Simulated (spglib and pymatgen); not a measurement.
Film: Sr2MgMoO6, I4/m (No. 87), a = b = 5.6395 Å, c = 8.0397 Å, α = β = γ = 90.00°.

Substrate: InP, F-43m (No. 216), a = b = c = 5.9039 Å, α = β = γ = 90.00°; face (111).

Problem. How well do low-index faces of Sr2MgMoO6 match InP (111)? Give a small common cell within about 3 % in length and 1 % in angle.

Solution. Several could match; the one computed here: lattice matching after Zur and McGill, cells up to 250 Å², about 3 % in length and 1 % in angle, strain as put on the film; geometry alone, chemistry at the interface ignored.

| film face | film meshes | substrate meshes | area (Å²) | side 1 (Å) | side 2 (Å) | angle (°) | strain 1 (%) | strain 2 (%) |
|---|---|---|---|---|---|---|---|---|
| (001) | none | – | – | – | – | – | – | – |
| (100) | none | – | – | – | – | – | – | – |
| (110) | none | – | – | – | – | – | – | – |
| (101) | 4 | 7 | 105.7 | 11.05 | 11.05 | 60.0 | -2.1 | -2.5 |

InP: Structure: Materials Project mp-20351, relaxed with DFT.

Structure: Materials Project mp-1078539, relaxed with DFT. Worked out with spglib and pymatgen to 0.01 Å.
